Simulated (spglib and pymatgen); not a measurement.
```
CELL_PARAMETERS angstrom
     -3.81402     3.81402     6.59648
      3.81402    -3.81402     6.59648
      3.81402     3.81402    -6.59648
ATOMIC_POSITIONS crystal
  Dy 0.02009 0.20763 0.50000
  Dy 0.97991 0.79237 0.50000
  Dy 0.20763 0.70763 0.18754
  Dy 0.79237 0.29237 0.81246
  Dy 0.70763 0.52009 0.50000
  Dy 0.29237 0.47991 0.50000
  Dy 0.52009 0.02009 0.81246
  Dy 0.47991 0.97991 0.18754
  Dy 0.50000 0.50000 0.00000
  Dy 0.00000 0.00000 0.00000
  Ni 0.86988 0.36988 0.23976
  Ni 0.13012 0.63012 0.76024
  Ni 0.36988 0.13012 0.50000
  Ni 0.63012 0.86988 0.50000
  Sb 0.25000 0.25000 0.00000
  Sb 0.75000 0.75000 0.00000
```

Task: Compute the reciprocal basis b1, b2, b3 (a_i·b_j = 2π δ_ij).

Result: rows in 1/Å:
```
0.0000  0.8237  0.4763
0.8237  0.0000  0.4763
0.8237  0.8237  0.0000
```

Zone volume 0.6462 Å⁻³.

Task: Reduce the Γ-centred 4×4×4 Monkhorst–Pack mesh by symmetry and time reversal: how many points are left?

Result: 13 of 64.

Structure: Materials Project mp-9353, relaxed with DFT. By spglib and pymatgen, symprec 0.01 Å.
